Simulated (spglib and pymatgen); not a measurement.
Simulated powder pattern, Cu Kα, λ = 1.54184 Å (kinematic, ideal powder, no thermal factors, no anomalous dispersion; the 14 strongest lines at most, above 1 %, up to 2θ = 90°):

| 2θ (°) | I/Imax (%) |
|---|---|
| 22.74 | 10 |
| 32.38 | 8.9 |
| 39.94 | 100 |
| 46.45 | 49 |
| 52.32 | 4.9 |
| 57.76 | 3.7 |
| 67.79 | 32 |
| 72.53 | 2.5 |
| 77.15 | 1.7 |
| 81.68 | 39 |
| 86.16 | 12 |

Task: Pick the candidate that matches the pattern.
A. GaPt3, P4/mbm (No. 127), a = b = 5.5858 Å, c = 3.9375 Å, α = β = γ = 90.00°
B. Ga2Pt, Fm-3m (No. 225), a = b = c = 5.9358 Å, α = β = γ = 90.00°
C. Ge2Pt, Pnnm (No. 58), a = 5.7411 Å, b = 6.2216 Å, c = 2.9888 Å, α = β = γ = 90.00°
D. GaPt3, Pm-3m (No. 221), a = b = c = 3.9099 Å, α = β = γ = 90.00°

Result: D, GaPt3, Pm-3m (No. 221), a = b = c = 3.9099 Å, α = β = γ = 90.00°

Other candidates: Ge2Pt, DFT-relaxed, Materials Project mp-1543; GaPt3, DFT-relaxed, Materials Project mp-1078666; Ga2Pt, DFT-relaxed, Materials Project mp-22095.

Coordinates from mp-11407 of the Materials Project (computed, not measured). Worked out with spglib and pymatgen to 0.01 Å.
